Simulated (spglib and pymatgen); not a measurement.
**Sc3As2 in Pnma**

Space group Pnma (No. 62); a = 10.436 Å, b = 3.831 Å, c = 10.339 Å, α = β = γ = 90.00°

```csv
atom,site,symmetry,x,y,z
Sc,4c,.m.,0.0480,0.2500,0.3671
Sc,4c,.m.,0.3718,0.2500,0.4365
Sc,4c,.m.,0.2241,0.2500,0.7029
As,4c,.m.,0.3132,0.2500,0.0047
As,4c,.m.,0.0141,0.7500,0.1782
```

List all atoms of the conventional cell.

20 atoms, in fractional coordinates:

```csv
atom,x,y,z
Sc,0.0480,0.2500,0.3671
Sc,0.4520,0.7500,0.8671
Sc,0.5480,0.2500,0.1329
Sc,0.9520,0.7500,0.6329
Sc,0.1282,0.7500,0.9365
Sc,0.3718,0.2500,0.4365
Sc,0.6282,0.7500,0.5635
Sc,0.8718,0.2500,0.0635
Sc,0.2241,0.2500,0.7029
Sc,0.2759,0.7500,0.2029
Sc,0.7241,0.2500,0.7971
Sc,0.7759,0.7500,0.2971
As,0.1868,0.7500,0.5047
As,0.3132,0.2500,0.0047
As,0.6868,0.7500,0.9953
As,0.8132,0.2500,0.4953
As,0.0141,0.7500,0.1782
As,0.4859,0.2500,0.6782
As,0.5141,0.7500,0.3218
As,0.9859,0.2500,0.8218
```

Structure: Materials Project mp-22575, relaxed with DFT. Worked out with spglib and pymatgen to 0.01 Å.
